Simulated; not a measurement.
Checking a run of the unnamed code on ZrN (Fm-3m, 2 atoms in the cell). The aim is a self-consistent single point with DFT, PBE, plane waves, default PAW files.

Cell that was meant: a = 3.1764 Å, b = 3.1764 Å, c = 3.1764 Å, α = 60.00°, β = 60.00°, γ = 60.00°.

Part of the input:

Input for the unnamed code:
```yaml
    - { symbol: N, position: [0.000000, 0.000000, 0.000000] }
basis:
  ecutwfc: 420.0 eV
  ecutrho_ratio: 2
kpoints:
  mp_grid:
    grid: [10, 10, 10]
```

Log, with long lists cut:

```
WARN basis.ecutrho_ratio = 2 (ecutrho = 840 eV) is below the records' recommended cutoff
   [... lines left out ...]
Symmetry: 48 space group operations
Space group: Fm-3m (ITA 225), of the structure as read, at distance tolerance 2.8e-5 Å
k-points: 47 of 1000
Initial density: superposition of atomic densities (neutral atoms: chi_scale 0, normalization atom), corrected by the library's trained network
Initial wavefunctions: pseudopotential atomic-orbital guess
Eigensolver: davidson
Functional: x = pbe(κ = 0.804, μ = 0.2195149727645171), c = pbe(β = 0.06672455060314922)
SCF iter   1: F=—  HF=-4571.216545 eV  |F-HF|=—  |Δ(HF+E_count)|=         —  Δρ=7.36e-4  dr2=8.65e-5  ethr=1.77e-3  ⟨swp⟩=5.0  Hψ=2986  notcnv=0
all-band conjugate gradients solve this SCF's bands
preconditioner: auto → none
SCF iter   2: F=—  HF=-4571.216324 eV  |F-HF|=—  |Δ(HF+E_count)|=   2.22e-4  S|Δr|=    0.00e0  Δρ=4.98e-4  dr2=5.52e-5  ethr=5.09e-7  ⟨swp⟩=2.1  Hψ=1394  notcnv=0
SCF iter   3: F=—  HF=-4571.216343 eV  |F-HF|=—  |Δ(HF+E_count)|=   1.91e-5  S|Δr|=    0.00e0  Δρ=2.41e-4  dr2=6.99e-6  ethr=3.25e-7  ⟨swp⟩=2.0  Hψ=999  notcnv=0
SCF iter   4: F=—  HF=-4571.216340 eV  |F-HF|=—  |Δ(HF+E_count)|=   2.72e-6  S|Δr|=    0.00e0  Δρ=8.14e-5  dr2=6.55e-7  ethr=4.11e-8  ⟨swp⟩=2.5  Hψ=1034  notcnv=0
SCF iter   5: F=-4571.216340 eV  HF=-4571.216340 eV  |F-HF|=2.34e-8  |Δ(HF+E_count)|=   1.45e-7  S|Δr|=    0.00e0  Δρ=1.48e-5  dr2=3.21e-8  ethr=5.88e-10  ⟨swp⟩=3.3  Hψ=2420  notcnv=0
SCF 1 converged in 5 iterations: F = -4571.216340 eV  dr2 = 3.21e-8
Stability not checked (fill_not_monotonic)
Free energy (F): -4571.216340 eV
Internal energy: -4571.215340 eV  (E = F + TS)
E sigma→0 (E₀):  -4571.216090 eV
Entropy (-TS):   -0.001000 eV (-0.500 meV/atom)
Fermi energy:    18.897248 eV
--- Forces (eV/Å), atoms counted from 1 ---
  atom   1  Zr     0.00000000     0.00000000    -0.00000000
  atom   2  N      0.00000000     0.00000000     0.00000000
--- Stress (GPa, compression-positive) ---
       19.627697       0.000000      -0.000000
   [... lines left out ...]
  P = ⅓ Tr σ = 19.6277 GPa (196.277 kbar)
  The stress holds the Pulay correction, which leaves out the density cutoff's part. Without it, at fixed plane waves, as pw.x and ABINIT print it …
settings of this run that can trade accuracy for cost: basis.ecutrho_ratio < 4. Do not mix this run's numbers with those of runs without the same settings …
```

Task: Is this run sound? If not, what is wrong?

Result: The results are close to the sound ones and would serve for rough work. The doubtful point is a density cutoff or grid that is too coarse. The charge density holds wave vectors up to twice those of the orbitals (four times the energy cutoff), and augmentation charges need more still. The run converged in 5 iterations without an error; against the sound input the free energy hardly moves (within 1 meV/atom) and the pressure goes from 19.52 to 19.63 GPa. The full log also holds (shortened here): “WARN basis.ecutrho_ratio = 2 (ecutrho = 840 eV) is below the records' recommended cutoff”. At a fixed set of plane waves, without the program's Pulay estimate, the pressure is 19.22 GPa against 19.12 GPa.

The sound input it was made from differs as follows (other fixes are possible):
```diff
-  ecutrho_ratio: 2
```

With that input, the run converged in 5 iterations: free energy E − TS (on the zero of these files) -4571.2155 eV; Fermi level (on the code's own zero) 18.90 eV; pressure 19.52 GPa (DFT, PBE, plane waves, default PAW files).

On the sound input: the starting cell comes from a database of computed structures (which also holds hypothetical and non-ambient phases and stackings), without a prior relaxation at this level. Its lattice was rescaled by a random factor within 2.5 % of one. With a pressure of about 20 GPa the cell is away from its equilibrium volume at this level. The unnamed code's pressure includes its estimate of the finite-basis (Pulay) stress.
